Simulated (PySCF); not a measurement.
Gas-phase reaction: 2 InCl3 + N2 + 3 H2 = 2 InCl3.NH3

Computed with PySCF and rigid-rotor harmonic-oscillator thermochemistry at 1 bar. † marks an energy on the PBE0/def2-TZVP geometry and frequencies; other levels use their own. CCSD(T) freezes the core. All species are closed-shell singlets. In: scalar-relativistic def2 core potential, no spin-orbit coupling. Adducts (InCl3.NH3) have no counterpoise correction, and HF, PBE, BLYP, B3LYP and PBE0 lack dispersion. InCl3.NH3: computed as isolated molecules; such fragments, hydroxides, amides, oligomers or adducts are transient or little studied in the gas. CCSD(T) isn't extrapolated to the basis-set limit.

```csv
level,"ΔH°(298 K), kJ"
CCSD(T)/def2-SVP†,-323
HF/def2-TZVP†,-280
M06-2X/def2-TZVP†,-344
PBE/def2-SVP,[?]
PBE/def2-TZVP†,[?]
r2SCAN/def2-TZVP†,[?]
```

Task: Some entries are withheld; supply them.

Result: 
- PBE/def2-SVP, ΔH°(298 K), kJ: -360
- PBE/def2-TZVP†, ΔH°(298 K), kJ: -314
- r2SCAN/def2-TZVP†, ΔH°(298 K), kJ: -346
